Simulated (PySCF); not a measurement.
Gas-phase reaction: H₂CSiH₂ + 3 CH₃SiH₃ + N₂ = 2 SiH₂ + 2 H₃SiN(CH₃)₂

Method: PySCF energies plus ideal-gas RRHO corrections (1 bar). † marks an energy on the PBE0/def2-TZVP geometry and frequencies. CCSD(T) freezes the core. All species are closed-shell singlets. B3LYP is the form with VWN-RPA correlation. H₂CSiH₂: computed as isolated molecules; such fragments, hydroxides, amides, oligomers or adducts are transient or little studied in the gas. CCSD(T) isn't extrapolated to the basis-set limit.

B3LYP/def2-TZVP† gives ΔH°(298 K) = 383 kJ.

### Question
What do HF/def2-TZVP†, CCSD(T)/def2-SVP†, PBE0/def2-QZVP† give?

### Answer
HF/def2-TZVP†: 395 kJ; CCSD(T)/def2-SVP†: 367 kJ; PBE0/def2-QZVP†: 362 kJ. For scale, ΔH°(298 K) is 383 kJ at this level, 359 kJ at ωB97M-V/def2-TZVP†, and runs from -146 to 405 kJ over the 19 levels computed.
